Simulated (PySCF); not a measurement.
Gas-phase reaction: 2 TiCl3OH + ClO + HO2 → 2 TiOCl2 + 3 HOCl

Energies from PySCF (xtb for GFN2), thermal terms from the rigid-rotor harmonic-oscillator model, ideal gas at 1 bar. † marks an energy on the PBE0/def2-TZVP geometry and frequencies; other levels use their own. Open shells (unrestricted): ClO (multiplicity 2), HO2 (multiplicity 2); the rest are closed-shell singlets. GFN2 has no spin-polarisation term. Spin-orbit splitting is ignored; it lowers the true energy and changes the entropy of ClO. TiCl3OH: computed as isolated molecules; such fragments, hydroxides, amides, oligomers or adducts are transient or little studied in the gas. Warning, point group unlike the PBE0 one: TiCl3OH, TiOCl2 (GFN2-xTB, PBE/def2-SVP).

GFN2-xTB gives ΔH°(298 K) = 352 kJ.

Task: What do PBE0/def2-QZVP†, PBE/def2-SVP, M06-2X/def2-TZVP† give?

Result: PBE0/def2-QZVP†: 317 kJ; PBE/def2-SVP: 337 kJ; M06-2X/def2-TZVP†: 320 kJ. For scale, ΔH°(298 K) is 352 kJ at this level, 298 kJ at ωB97M-V/def2-TZVP†, and runs from 298 to 366 kJ over the 13 levels computed († marks an energy on the PBE0/def2-TZVP geometry).
